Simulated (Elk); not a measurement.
A user runs Elk on BaCa (Pm-3m, 2 atoms in the cell) and asks whether the run is sound. The aim is a self-consistent single point with DFT, PBE, all-electron FP-LAPW, Elk's shipped species files, APW+lo basis with extra local orbitals.

Cell that was meant: a = 4.6217 Å, b = 4.6217 Å, c = 4.6217 Å, α = 90.00°, β = 90.00°, γ = 90.00°.

Part of the input:

```
  1

swidth
  0.05

maxscl
  100
```

Output, abridged:

```
│ Elk code version 10.2.4 │

All units are atomic (Hartree, Bohr, etc.)

│ Ground-state run starting from atomic densities │

   [... lines left out ...]
Total number of local-orbitals :  152

Exchange-correlation functional :     20     0     0
 Perdew-Burke-Ernzerhof, Phys. Rev. Lett. 77, 3865 (1996)
 gradient requirement :    1
 generalised gradient approximation (GGA)

Smearing type :    1
 Methfessel-Paxton order 1, Phys. Rev. B 40, 3616 (1989)
Smearing width :   0.5000000000E-01
Effective electronic temperature (K) :    15788.75124

Mixing type :    3
 Broyden mixing, J. Phys. A: Math. Gen. 17, L317 (1984)

Kohn-Sham potential initialised from atomic data
│ Self-consistent loop started │
│ Loop number : 1 │
 total energy                :     -8824.87014059
│ Loop number : 2 │
 total energy                :     -8824.83077539
RMS change in Kohn-Sham potential (target) :   0.2176898828     (  0.1000000000E-05)
Absolute change in total energy (target)   :   0.3936520216E-01 (  0.1000000000E-03)
│ Loop number : 3 │
 total energy                :     -8822.55490254
RMS change in Kohn-Sham potential (target) :   0.1127798743     (  0.1000000000E-05)
Absolute change in total energy (target)   :    2.285714145     (  0.1000000000E-03)
   [... lines left out ...]
Absolute change in total energy (target)   :   0.4993045895E-03 (  0.1000000000E-03)
│ Loop number : 13 │
 total energy                :     -8819.88304590
RMS change in Kohn-Sham potential (target) :   0.1316298527E-06 (  0.1000000000E-05)
Absolute change in total energy (target)   :   0.1329011156E-03 (  0.1000000000E-03)
│ Loop number : 14 │
 total energy                :     -8819.88304057
RMS change in Kohn-Sham potential (target) :   0.2343176852E-07 (  0.1000000000E-05)
Absolute change in total energy (target)   :   0.3855889372E-04 (  0.1000000000E-03)
Convergence targets achieved

│ Loop number : 15 │

Energies :
 Fermi                       :     0.160603351246
 total energy                :     -8819.88303953

Density of states at Fermi energy :    80.46192743
 (states/Hartree/unit cell)

Estimated indirect band gap :   0.4650188572E-02
 from k-point      4 to k-point      4
Estimated direct band gap   :   0.4650188572E-02
 at k-point      4

Charges :
 core                        :    46.00000000
 valence                     :    30.00000000
 interstitial                :    4.230500944
 muffin-tins (core leakage)
  species :    1 (Ca)
   atom    1                 :    18.09349326     (  0.1939630501E-07)
  species :    2 (Ba)
   atom    1                 :    53.67600580     (  0.5292592689E-05)
 total in muffin-tins        :    71.76949906
 total calculated charge     :    76.00489280
 total charge                :    76.00000000
 error                       :   0.4892804440E-02

│ Self-consistent loop stopped │
```

Question: Can these results be used? Check the input.

Answer: The run is not sound. The fault is a smearing width that is far too large. A width of many tenths of an electronvolt moves electrons far across the Fermi level or the gap, and the free energy and its derivatives carry a large smearing term. To fix it, use a width small against the gap or band features. The run converged in 15 iterations without an error; against the sound input the total energy rises by 43.9 meV/atom.

An input that runs soundly differs in these lines (not the only fix; some lines may just follow from the change or write a value another way):
```diff
-  0.05
+  0.00999582
```

With that input, the run converged in 15 iterations: total energy -240001.3319 eV; Fermi level (on the code's own zero) 4.36 eV (DFT, PBE, all-electron FP-LAPW, Elk's shipped species files, APW+lo basis with extra local orbitals).

On the sound input: the starting cell was generated: these elements placed on a structure prototype, without a prior relaxation; it need not be a known phase or ordering of this composition. Values depend on the basis (sphere radii, cutoffs, local orbitals), which need not be converged. The log's line on a gap gives a spacing of levels on this mesh, which the program prints for metals too.
